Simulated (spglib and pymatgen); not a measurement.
Space group P4/nmm, origin choice 1 (No. 129); a = b = 4.1328 Å, c = 7.0021 Å, α = β = γ = 90.00°

```json
[
 {"atom": "Na", "site": "2c", "symmetry": "4mm", "x": "0.0000", "y": "0.5000", "z": "0.3569"},
 {"atom": "Mn", "site": "2a", "symmetry": "-4m2", "x": "0.0000", "y": "0.0000", "z": "0.0000"},
 {"atom": "As", "site": "2c", "symmetry": "4mm", "x": "0.5000", "y": "0.0000", "z": "0.2040"}
]
```

### Question
Which reflections appear in the electron diffraction pattern down [1 -1 0]?

### Answer
one of each Friedel pair, out to 0.71 1/Å (kinematic intensities, thin crystal, no double diffraction; above 0.5 % of the strongest):

```
hkl     g (1/Å)  d (Å)  I (%)
------  -------  -----  -----
001       0.143  7.002     83
110       0.342  2.922     12
111       0.371  2.697     30
1 1 -1    0.371  2.697     30
003       0.428  2.334    7.4
112       0.446  2.243    100
1 1 -2    0.446  2.243    100
113       0.548  1.824     34
1 1 -3    0.548  1.824     34
004       0.571  1.751     16
114       0.666  1.502    9.9
1 1 -4    0.666  1.502    9.9
220       0.684  1.461     67
221       0.699  1.430     10
2 2 -1    0.699  1.430     10
005       0.714  1.400     45
```

Coordinates from mp-20612 of the Materials Project (computed, not measured). Analysis: spglib and pymatgen, 0.01 Å.
